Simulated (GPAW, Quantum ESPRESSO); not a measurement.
A Quantum ESPRESSO input for a self-consistent single point of ScIr₂ (P1, 6 atoms in the cell) (DFT, LDA (PZ), plane waves, PSlibrary ultrasoft (LDA) pseudopotentials):

```fortran
&CONTROL
 calculation = 'scf'
 prefix = 'ScIr2'
 outdir = './out'
 pseudo_dir = './'
 verbosity = 'high'
 tprnfor = .true.
 tstress = .true.
/
&SYSTEM
 ibrav = 0
 nat = 6
 ntyp = 2
 ecutwfc = 55
 ecutrho = 550
 occupations = 'smearing'
 smearing = 'fd'
 degauss = 0.0073499
/
&ELECTRONS
 conv_thr = 1.0e-11
/
ATOMIC_SPECIES
Sc    44.9559  Sc.pz-spn-rrkjus_psl.1.0.0.UPF
Ir   192.2170  Ir.pz-n-rrkjus_psl.1.0.0.UPF
CELL_PARAMETERS {angstrom}
   0.000000000     3.613005000     3.613005000
   3.613005000     0.000000000     3.613005000
   3.613005000     3.613005000     0.000000000
ATOMIC_POSITIONS {crystal}
Sc    0.752501000    0.745387000    0.751993000
Sc    0.503474000    0.500269000    0.503580000
Ir    0.126885000    0.625085000    0.120026000
Ir    0.114034000    0.133488000    0.122629000
Ir    0.625927000    0.126355000    0.122927000
Ir    0.127179000    0.119416000    0.628845000
K_POINTS {automatic}
4 4 4  0 0 0
```

### Question
Give the GPAW input for the same structure, mesh, smearing and functional.

### Answer
This is the input that was run; spellings and numerical settings could be chosen otherwise.

```python
from ase import Atoms
from ase.units import GPa
from gpaw import GPAW, PW, FermiDirac

atoms = Atoms(['Sc', 'Sc', 'Ir', 'Ir', 'Ir', 'Ir'],
              cell=[[0.000000, 3.613005, 3.613005],
                    [3.613005, 0.000000, 3.613005],
                    [3.613005, 3.613005, 0.000000]],
              scaled_positions=[[0.752501, 0.745387, 0.751993],
                                [0.503474, 0.500269, 0.503580],
                                [0.126885, 0.625085, 0.120026],
                                [0.114034, 0.133488, 0.122629],
                                [0.625927, 0.126355, 0.122927],
                                [0.127179, 0.119416, 0.628845]],
              pbc=True)

calc = GPAW(mode=PW(800),
            xc='LDA',
            kpts={'size': (4, 4, 4), 'gamma': True},
            occupations=FermiDirac(0.1),
            nbands=-12,
            convergence={'density': 1e-05, 'energy': 1e-05},
            symmetry={'symmorphic': False, 'tolerance': 0.0005},
            maxiter=120)

atoms.calc = calc

energy = atoms.get_potential_energy()
print('Energy (eV):', round(energy, 6))
forces = atoms.get_forces()
print('Forces (eV/Ang):')
print(forces.round(5))
stress = atoms.get_stress()
print('Stress (GPa, Voigt):', (stress / GPa).round(4))
```

Basis settings and potentials, where a program has them, do not carry over. This input uses DFT LDA (Perdew-Wang 92), plane waves, GPAW PAW datasets LDA (gpaw-data 1.0.1). LDA parametrisations can differ slightly between programs.

The starting cell comes from a database of computed structures (which also holds hypothetical and non-ambient phases and stackings), without a prior relaxation at this level. Its atoms were displaced at random from the sites of space group no. 227. For this run, on top of that: lattice scaled by 0.98.
